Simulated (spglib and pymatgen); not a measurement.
The cell below is in an arbitrary setting: basis, origin, orientation and order of atoms are not standard.

```
CELL_PARAMETERS angstrom
      2.08338     2.08338    -4.77546
     -2.08338    -2.08338    14.32639
      4.16677     0.00000     0.00000
ATOMIC_POSITIONS crystal
  Ho 0.88129 0.08886 0.63077
  Os 0.13129 0.33886 0.13077
  Os 0.63129 0.83886 0.13077
  Si 0.51056 0.71813 0.63077
  Si 0.25202 0.45959 0.63077
```

### Question
Determine the space group and list the independent atoms.

### Answer
Tetragonal, point group 4/mmm, Pearson symbol tI10; the primitive cell holds 5 atoms. Sites, in one of the equivalent choices of origin:

Space group I4/mmm (No. 139); a = b = 4.1668 Å, c = 9.5509 Å, α = β = γ = 90.00°

```tsv
atom	site	symmetry	x	y	z
Ho	2a	4/mmm	0.0000	0.0000	0.0000
Si	4e	4mm	0.0000	0.0000	0.3707
Os	4d	-4m2	0.0000	0.5000	0.2500
```

Structure: Materials Project mp-5219, relaxed with DFT. By spglib and pymatgen, symprec 0.01 Å.
